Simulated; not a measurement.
Input and output of a self-consistent single point for Te2Mo (P1, 6 atoms in the cell) (unnamed code).

Method: HSE06, default PAW files made with PBE (plane waves; the unnamed code).

```xyz
6
Lattice="3.5657 0.0000 0.0000 -1.7828 3.0879 0.0000 0.0000 0.0000 14.6478" Properties=species:S:1:pos:R:3 pbc="T T T"
Te    -0.1006     2.1500     9.2119
Te     1.8513     0.9938     5.4273
Te     1.7698     1.0286     1.7444
Te    -0.0437     2.0977    12.8362
Mo    -0.0428     2.0219     3.7178
Mo     1.9146     0.9718    11.0057
```

Reference input (self-consistent single point, DFT, HSE06, plane waves, default PAW files made with PBE): basis.ecutwfc = 420 eV; kpoints.mp_grid.grid = 4 4 1; hamiltonian.xc = hse06; hamiltonian.pseudopotentials = {kind: paw} (the program's default PAW files); scf.occupations.method = fixed. This run's input differs from it in these lines:

Input for the unnamed code:
```diff
@@ -13,3 +13,3 @@
 basis:
-  ecutwfc: 420.0
+  ecutwfc: 250.0
 kpoints:
```

Output, abridged:

```
   [... inner SCF lines left out ...]
SCF 1 stopped early in 8 iterations: F = -37828.525159 eV  dr2 = 4.29e-5
Functional: x = pbe(κ = 0.804, μ = 0.2195149727645171) + 0.25 (exact − pbe) at short range (hse, ω = 0.20786987370883472 Å⁻¹), c = pbe(β = 0.06672455060314922); HSE06 as pw.x's `hse` composes it (authors' and Libxc's form: `xc: wpbeh`)
Exchange kernel: α = 0.2500, screened, ω = 0.2079 Å⁻¹, Wigner–Seitz truncation, v(0) = 1016.0899 eV·Å³, q-mesh 4×4×1, nearest image of the exchange supercell L = 14.26 Å, pair-density grid 18×18×60, without the augmentation charges, whose exchange [...]
SCF 2 stopped early in 11 iterations: F = -37850.092643 eV  dr2 = 3.94e-6
hybrid outer 1: dexx = +1.887e-2 eV, tail = 1.06e-4 eV
Exchange kernel: α = 0.2500, screened, ω = 0.2079 Å⁻¹, Wigner–Seitz truncation, v(0) = 1016.0899 eV·Å³, q-mesh 4×4×1, nearest image of the exchange supercell L = 14.26 Å, pair-density grid 18×18×60, without the augmentation charges, whose exchange [...]
SCF 3 converged in 8 iterations: F = -37850.093033 eV  dr2 = 1.02e-9
hybrid outer 2: dexx = +1.267e-6 eV, tail = 2.68e-8 eV, Δε = 1.85e-3 eV (about 4.26e-5 eV left of the loop's levels), ΔF = 6.87e-3 eV/Å (tail 7.11e-4)
hybrid SCF converged: 2 outer / 19 inner (+8 warm-up), last move |dexx| = 1.27e-6 eV, tail = 2.68e-8 eV
Stability not checked (fock_operator)
Free energy (F): -37850.093034 eV
Frozen-core exchange: fock
Internal energy: -37850.093034 eV  (E = F + TS)
E sigma→0 (E₀):  -37850.093034 eV
Fermi energy:    10.878267 eV
--- Forces (eV/Å), atoms counted from 1 ---
  atom   1  Te     1.37415278    -0.91589789    -0.09926754
  atom   2  Te    -0.86095164    -0.07406846     0.61904489
  atom   3  Te    -0.16557335    -0.14550713     1.90083438
  atom   4  Te     1.10203729    -0.60030717    -0.47952826
  atom   5  Mo     1.03006277     0.22572124    -2.51285553
  atom   6  Mo    -2.47964266     1.50997277     0.57170129
--- Stress (GPa, compression-positive) ---
       -3.901265       1.612940      -1.516215
        1.612940      -2.549364       0.682826
       -1.516215       0.682826      -2.715313
  P = ⅓ Tr σ = -3.0553 GPa (-30.553 kbar)
  The stress holds the Pulay correction. Without it, at fixed plane waves, as pw.x and ABINIT print it: P = -36.9865 GPa
```

The run converged, with 27 iterations in all over 3 SCF loops. Against the reference run the free energy goes up by 736 meV/atom, the pressure goes from -3.34 to -3.06 GPa, the largest force goes from 3.018 to 2.959 eV/Å and the gap on the mesh goes from 1.366 to 1.381 eV.

The starting cell comes from a database of computed structures (which also holds hypothetical and non-ambient phases and stackings), without a prior relaxation at this level. Its atoms were displaced at random from the sites of space group no. 194. Spin-orbit coupling is off. Forces in this geometry exceed 1 eV/Å. The unnamed code's pressure includes its estimate of the finite-basis (Pulay) stress. Without the estimate this run gives -36.99 GPa. The cutoff lies below the one recommended for these files.

Cost on one core of a shared machine: roughly 80 s.
